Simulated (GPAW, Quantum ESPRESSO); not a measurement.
A GPAW input for a self-consistent single point of CaH2 (P1, 6 atoms in the cell) (DFT LDA (Perdew-Wang 92), plane waves, GPAW PAW datasets LDA (gpaw-data 1.0.1)):

```python
from ase import Atoms
from ase.units import GPa
from gpaw import GPAW, PW, FermiDirac

atoms = Atoms(['Ca', 'Ca', 'H', 'H', 'H', 'H'],
              cell=[[1.889815, -3.328545, 0.000000],
                    [1.889815, 3.328545, 0.000000],
                    [0.000000, 0.000000, 5.345970]],
              scaled_positions=[[0.152166, 0.827574, 0.750638],
                                [0.840688, 0.177971, 0.258625],
                                [0.823816, 0.163916, 0.752235],
                                [0.186546, 0.825187, 0.253971],
                                [0.502490, 0.500602, 0.491700],
                                [0.494295, 0.504749, -0.007169]],
              pbc=True)

calc = GPAW(mode=PW(850),
            xc='LDA',
            kpts=(5, 5, 3),
            occupations=FermiDirac(0.0),
            nbands=-8,
            convergence={'density': 1e-05, 'energy': 1e-05, 'bands': -6},
            symmetry={'symmorphic': False, 'tolerance': 0.0005},
            maxiter=100,
            txt='-')

atoms.calc = calc

energy = atoms.get_potential_energy()
print('Energy (eV):', round(energy, 6))
forces = atoms.get_forces()
print('Forces (eV/Ang):')
print(forces.round(5))
stress = atoms.get_stress()
print('Stress (GPa, Voigt):', (stress / GPa).round(4))
```

Q: Translate this input to Quantum ESPRESSO.

A: This is the input that was run; spellings and numerical settings could be chosen otherwise.

```fortran
&control
 calculation = 'scf'
 prefix = 'cah2'
 outdir = './work'
 pseudo_dir = './'
 tprnfor = .true.
 tstress = .true.
/
&system
 ibrav = 0
 nat = 6
 ntyp = 2
 ecutwfc = 40
 ecutrho = 200
 occupations = 'fixed'
 nbnd = 16
/
&electrons
 conv_thr = 1.0d-9
/
ATOMIC_SPECIES
Ca    40.0780  ca_lda_v1.uspp.F.UPF
H      1.0080  h_lda_v1.4.uspp.F.UPF
ATOMIC_POSITIONS crystal
Ca    0.15216600    0.82757400    0.75063800
Ca    0.84068800    0.17797100    0.25862500
H     0.82381600    0.16391600    0.75223500
H     0.18654600    0.82518700    0.25397100
H     0.50249000    0.50060200    0.49170000
H     0.49429500    0.50474900   -0.00716900
K_POINTS automatic
5 5 3  0 0 0
CELL_PARAMETERS angstrom
   1.88981500    -3.32854500     0.00000000
   1.88981500     3.32854500     0.00000000
   0.00000000     0.00000000     5.34597000
```

Basis settings and potentials, where a program has them, do not carry over. This input uses DFT, LDA (PZ), plane waves, GBRV 1.5 ultrasoft (LDA) pseudopotentials. LDA parametrisations can differ slightly between programs.

The starting cell comes from a database of computed structures (which also holds hypothetical and non-ambient phases and stackings), without a prior relaxation at this level. Its atoms were displaced at random from the sites of space group no. 63.
